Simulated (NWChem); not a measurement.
System meant: CBCl₂F₃; SMILES B(Cl)(C(F)(F)F)Cl

Here is an NWChem input.

```
start job
memory heap 200 mb stack 900 mb global 1100 mb
geometry units angstroms noautoz
  B      0.007927    -0.526402     0.010426
  C      0.024878     1.086991     0.009993
  F     -0.449035     1.539761    -1.177162
  F      1.252542     1.613166     0.183541
  F     -0.770375     1.582279     0.985478
  Cl     1.502005    -1.417009    -0.006471
  Cl    -1.536252    -1.330783    -0.004253
end
basis spherical
  B library def2-svp
  C library def2-svp
  F library def2-svp
  Cl library def2-svp
end
dft
  xc xpbe96 cpbe96
  iterations 4
  mulliken
end
task dft energy
```

End of the output:

```
    Atom       Charge   Shell Charges
 -----------   ------   -------------------------------------------------------
    1 B    5     5.49   1.96  0.62  0.27  1.45  0.90  0.29
    2 C    6     5.92   1.96  0.63  0.32  1.71  0.96  0.35
    3 F    9     9.04   1.98  1.03  0.74  3.20  2.09  0.01
    4 F    9     9.04   1.98  1.02  0.73  3.20  2.09  0.01
    5 F    9     9.04   1.98  1.02  0.74  3.20  2.09  0.01
    6 Cl  17    16.74   2.00  1.95  1.03  0.72  5.82  2.26  2.93  0.03
    7 Cl  17    16.74   2.00  1.95  1.03  0.72  5.82  2.26  2.94  0.03

 center of mass
 --------------
 x =   0.00032770 y =   0.01954682 z =  -0.00006295

 moments of inertia (a.u.)
 ------------------
        1202.862228743599           0.000000000000          -0.000000000000
           0.000000000000         899.008244458003           0.000000000000
          -0.000000000000           0.000000000000        1777.527073613595

     Multipole analysis of the density
     ---------------------------------

     L   x y z        total         alpha         beta         nuclear
     -   - - -        -----         -----         ----         -------
     0   0 0 0     -0.000000    -36.000000    -36.000000     72.000000

     1   1 0 0      0.025915      0.012957      0.012957     -0.000000
     1   0 1 0     -0.484310     -0.242155     -0.242155      0.000000
     1   0 0 1      0.022958      0.011479      0.011479     -0.000000

     2   2 0 0    -37.345029   -196.781263   -196.781263    356.217496
     2   1 1 0     -0.056865      0.022051      0.022051     -0.100968
     2   1 0 1     -0.001128     -0.001060     -0.001060      0.000992
     2   0 2 0    -38.646733   -269.320049   -269.320049    499.993365
     2   0 1 1     -0.010588     -0.002428     -0.002428     -0.005731
     2   0 0 2    -37.136398    -56.980479    -56.980479     76.824560

 ------------------------------------------------------------------------
 dft energy failed                                                                                  0
 ------------------------------------------------------------------------
 ------------------------------------------------------------------------
  current input line :
    23: task dft energy
 ------------------------------------------------------------------------
 ------------------------------------------------------------------------
 This type of error is most commonly associated with calculations not reaching convergence criteria
 ------------------------------------------------------------------------
 For more information see the NWChem manual at https://nwchemgit.github.io

0:dft energy failed:Received an Error in Communication
```

### Question
Find the fault in this run and fix the input.

### Answer
The run did not converge; its last values are not results. Cause: the SCF was allowed too few iterations. This input runs:
```
start job
memory heap 200 mb stack 900 mb global 1100 mb
geometry units angstroms noautoz
  B      0.007927    -0.526402     0.010426
  C      0.024878     1.086991     0.009993
  F     -0.449035     1.539761    -1.177162
  F      1.252542     1.613166     0.183541
  F     -0.770375     1.582279     0.985478
  Cl     1.502005    -1.417009    -0.006471
  Cl    -1.536252    -1.330783    -0.004253
end
basis spherical
  B library def2-svp
  C library def2-svp
  F library def2-svp
  Cl library def2-svp
end
dft
  xc xpbe96 cpbe96
  iterations 150
  mulliken
end
task dft energy
```
It converges to -1281.67219 Ha (PBE/def2-SVP).
